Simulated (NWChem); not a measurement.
|  | SMILES | formula | geometry optimised at |
|---|---|---|---|
| A | c1cscn1 | C3H3NS | PBE0/def2-SVP |
| B | [Br][CdH] | CdHBr | PBE0/def2-SVP |
| C | O[SiH](F)Br | SiH2OBrF | PBE-D3(BJ)/def2-SVP |
| D | C=C(C)I | C3H5I | PBE0/def2-SVP |

### Question
Rank by vertical ionisation energy (ΔSCF), lowest first, as NWChem gives it at CAM-B3LYP/def2-SVP; def2 core potentials past Kr. Flexible species stand in one conformer each, which need not be the lowest.

### Answer
D (9.10 eV), A (9.54 eV), B (10.53 eV), C (11.51 eV)
